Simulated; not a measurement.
These are PBE-D3(BJ)/def2-TZVP values and carry that method's errors. No frequencies were computed at this level.

Input for the program:
```yaml
crystal:
  periodic: [false, false, false]
  atoms:
    - { symbol: B, position_ang: [-1.822648, -0.328163, 0.473048] }
    - { symbol: Si, position_ang: [-0.324044, 0.584466, -0.210022] }
    - { symbol: Si, position_ang: [1.787953, -0.081971, -0.242385] }
    - { symbol: H, position_ang: [-2.908537, 0.115416, 0.385757] }
    - { symbol: H, position_ang: [-1.691248, -1.380182, 0.982466] }
    - { symbol: H, position_ang: [-0.336154, 1.873167, -0.944552] }
    - { symbol: H, position_ang: [2.338383, -1.194574, 0.536791] }
    - { symbol: H, position_ang: [2.956295, 0.411843, -0.981105] }
basis:
  gaussian: { orbitals: def2-tzvp }
hamiltonian:
  xc: pbe
  dispersion: d3bj
relax:
  max_steps: 150
```

Output:

```
Functional definition: PBE
893 factors; their error is unknown
mean field evaluation 1: about -16489.4834 eV, gradient 5.5e1 eV
mean field evaluation 2: about -16352.9951 eV, gradient 1.6e2 eV
mean field evaluation 4: about -16501.2154 eV, gradient 7.9e0 eV
mean field evaluation 8: about -16501.5583 eV, gradient 2.1e-1 eV
mean field evaluation 16: about -16501.5426 eV, gradient 1.5e-3 eV
mean field -16501.54261440 eV, -606.4205059317 hartree, gradient 3.8e-5 eV, S^2 0.000000; 0 other end points of the search recorded, 0 dependent functions left out
reference -16501.54266056 eV, -606.4205076284 hartree; 19, 19 occupied and 116, 116 virtual orbitals, 893 factors
relax step   1: F+E_penalty+E_count = -16501.71651794 eV  Δ(F+E_penalty+E_count) = +0.000e0 eV  max|allowed force component| = 1.220e0 eV/Å  Δτ_max = 0.0000 Å  (30 SCF iters, accepted)
these checks for a lower state are left out or cut short: starts, cluster_reference, orbital_swaps, neighbouring_geometries, increment
893 factors; their error is unknown
mean field -16501.68950679 eV, -606.4259041278 hartree, gradient 1.0e-5 eV, S^2 0.000000; 0 other end points of the search recorded, 0 dependent functions left out
reference -16501.68955340 eV, -606.4259058406 hartree; 19, 19 occupied and 116, 116 virtual orbitals, 893 factors
relax step   2: F+E_penalty+E_count = -16501.86536597 eV  Δ(F+E_penalty+E_count) = -1.488e-1 eV  max|allowed force component| = 5.221e-1 eV/Å  Δτ_max = 0.1942 Å  (30 SCF iters, accepted)
these checks for a lower state are left out or cut short: starts, cluster_reference, orbital_swaps, neighbouring_geometries, increment
893 factors; their error is unknown
mean field evaluation 32: about -16501.7109 eV, gradient 9.4e-4 eV
mean field -16501.71089278 eV, -606.4266900482 hartree, gradient 1.4e-5 eV, S^2 0.000000; 0 other end points of the search recorded, 0 dependent functions left out
reference -16501.71093933 eV, -606.4266917591 hartree; 19, 19 occupied and 116, 116 virtual orbitals, 893 factors
relax step   3: F+E_penalty+E_count = -16501.88668073 eV  Δ(F+E_penalty+E_count) = -2.131e-2 eV  max|allowed force component| = 1.569e-1 eV/Å  Δτ_max = 0.0689 Å  (31 SCF iters, accepted)
these checks for a lower state are left out or cut short: starts, cluster_reference, orbital_swaps, neighbouring_geometries, increment
893 factors; their error is unknown
mean field -16501.71980517 eV, -606.4270175726 hartree, gradient 1.5e-5 eV, S^2 0.000000; 0 other end points of the search recorded, 0 dependent functions left out
reference -16501.71985175 eV, -606.4270192844 hartree; 19, 19 occupied and 116, 116 virtual orbitals, 893 factors
relax step   4: F+E_penalty+E_count = -16501.89655738 eV  Δ(F+E_penalty+E_count) = -9.877e-3 eV  max|allowed force component| = 9.422e-2 eV/Å  Δτ_max = 0.1035 Å  (30 SCF iters, accepted)
these checks for a lower state are left out or cut short: starts, cluster_reference, orbital_swaps, neighbouring_geometries, increment
893 factors; their error is unknown
mean field -16501.72423250 eV, -606.4271802739 hartree, gradient 1.5e-5 eV, S^2 0.000000; 0 other end points of the search recorded, 0 dependent functions left out
reference -16501.72427900 eV, -606.4271819829 hartree; 19, 19 occupied and 116, 116 virtual orbitals, 893 factors
relax step   5: F+E_penalty+E_count = -16501.90175767 eV  Δ(F+E_penalty+E_count) = -5.200e-3 eV  max|allowed force component| = 3.729e-2 eV/Å  Δτ_max = 0.0714 Å  (30 SCF iters, accepted)
these checks for a lower state are left out or cut short: starts, cluster_reference, orbital_swaps, neighbouring_geometries, increment
893 factors; their error is unknown
mean field -16501.72466966 eV, -606.4271963392 hartree, gradient 1.5e-5 eV, S^2 0.000000; 0 other end points of the search recorded, 0 dependent functions left out
reference -16501.72471616 eV, -606.4271980481 hartree; 19, 19 occupied and 116, 116 virtual orbitals, 893 factors
relax step   6: F+E_penalty+E_count = -16501.90285110 eV  Δ(F+E_penalty+E_count) = -1.093e-3 eV  max|allowed force component| = 3.545e-2 eV/Å  Δτ_max = 0.0513 Å  (31 SCF iters, accepted)
these checks for a lower state are left out or cut short: starts, cluster_reference, orbital_swaps, neighbouring_geometries, increment
893 factors; their error is unknown
mean field -16501.71804679 eV, -606.4269529534 hartree, gradient 1.5e-5 eV, S^2 0.000000; 0 other end points of the search recorded, 0 dependent functions left out
reference -16501.71809315 eV, -606.4269546571 hartree; 19, 19 occupied and 116, 116 virtual orbitals, 893 factors
relax step   7: F+E_penalty+E_count = -16501.89668625 eV  Δ(F+E_penalty+E_count) = +6.165e-3 eV  max|allowed force component| = 1.933e-1 eV/Å  Δτ_max = 0.0464 Å  (31 SCF iters, rejected (line search))
these checks for a lower state are left out or cut short: starts, cluster_reference, orbital_swaps, neighbouring_geometries, increment
893 factors; their error is unknown
mean field evaluation 64: about -16501.7414 eV, gradient 9.0e-4 eV
mean field -16501.72482053 eV, -606.4272018835 hartree, gradient 1.5e-5 eV, S^2 0.000000; 0 other end points of the search recorded, 0 dependent functions left out
reference -16501.72486700 eV, -606.4272035915 hartree; 19, 19 occupied and 116, 116 virtual orbitals, 893 factors
relax step   8: F+E_penalty+E_count = -16501.90316386 eV  Δ(F+E_penalty+E_count) = -3.128e-4 eV  max|allowed force component| = 3.411e-3 eV/Å  Δτ_max = 0.0122 Å  (32 SCF iters, accepted)
893 factors; their error is unknown
mean field -16501.72482053 eV, -606.4272018835 hartree, gradient 1.7e-5 eV, S^2 0.000000; 1 other end points of the search recorded, 0 dependent functions left out
reference -16501.72486700 eV, -606.4272035915 hartree; 19, 19 occupied and 116, 116 virtual orbitals, 893 factors
Total energy: -16501.90321034 eV, -606.4337575883 hartree
Atom 0 at    -1.694757    -0.333337     0.480130 Å, force    -0.002325     0.000336    -0.000338 eV/Å
Atom 1 at    -0.302203     0.710161    -0.373952 Å, force     0.002950     0.000606    -0.000539 eV/Å
Atom 2 at     1.710024    -0.108607    -0.219883 Å, force    -0.003300    -0.000752     0.001511 eV/Å
Atom 3 at    -2.847964    -0.001613     0.476879 Å, force    -0.003332    -0.000330     0.000668 eV/Å
Atom 4 at    -1.358795    -1.348643     1.026969 Å, force     0.003260     0.001897    -0.001344 eV/Å
Atom 5 at    -0.423603     1.998690    -1.119398 Å, force    -0.001437    -0.001297     0.001021 eV/Å
Atom 6 at     1.949114    -1.390400     0.502789 Å, force     0.000773    -0.000985     0.000274 eV/Å
Atom 7 at     2.968185     0.473752    -0.773536 Å, force     0.003411     0.000523    -0.001253 eV/Å
Dipole moment:     0.290271     0.042869    -0.073914 e Å
```

Cost: roughly 24 core-seconds.
